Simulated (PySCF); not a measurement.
Gas-phase reaction: 2 H₃SiSiCl₃ + 4 H ⇌ SiH₄ + 3 SiH₂Cl₂

Computed with PySCF (xtb for GFN2) and rigid-rotor harmonic-oscillator thermochemistry at 1 bar. † marks an energy on the PBE0/def2-TZVP geometry and frequencies; other levels use their own. MP2 freezes the core. Open shells (unrestricted): H (multiplicity 2); the rest are closed-shell singlets. GFN2 has no spin-polarisation term. B3LYP is the form with VWN-RPA correlation. H₃SiSiCl₃: computed as isolated molecules; such fragments, hydroxides, amides, oligomers or adducts are transient or little studied in the gas. MP2 isn't extrapolated to the basis-set limit.

| level | ΔH°(298 K), kJ |
|---|---|
| B3LYP/def2-TZVP† | -918 |
| GFN2-xTB | … |
| HF/def2-TZVP† | -751 |
| MP2/def2-SVP† | … |
| PBE0/def2-SVP† | … |
| r2SCAN/def2-TZVP† | -858 |
| ωB97X-V/def2-TZVP† | -873 |

Fill in the missing entries.


- GFN2-xTB, ΔH°(298 K), kJ: -1248
- MP2/def2-SVP†, ΔH°(298 K), kJ: -810
- PBE0/def2-SVP†, ΔH°(298 K), kJ: -824
